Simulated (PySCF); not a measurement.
Gas-phase reaction: 3 N₂H₂ + 4 C₄H₁₀ (isobutane) → 5 (CH₃)₃N + HCN

Method: PySCF energies (xtb for GFN2) plus ideal-gas RRHO corrections (1 bar). † marks an energy on the PBE0/def2-TZVP geometry and frequencies; other levels use their own. 6-31G* has spherical d functions here. All species are closed-shell singlets. B3LYP is the form with VWN-RPA correlation.

| level | ΔH°(298 K), kJ |
|---|---|
| B3LYP/6-31G* | -118 |
| GFN2-xTB | -494 |
| HF/6-31G* | (withheld) |
| HF/def2-TZVP† | (withheld) |
| PBE/def2-TZVP† | -59 |
| PBE0/def2-TZVP | (withheld) |

### Question
What belongs in the gaps?

### Answer

- HF/6-31G*, ΔH°(298 K), kJ: -98
- HF/def2-TZVP†, ΔH°(298 K), kJ: -80
- PBE0/def2-TZVP, ΔH°(298 K), kJ: -74
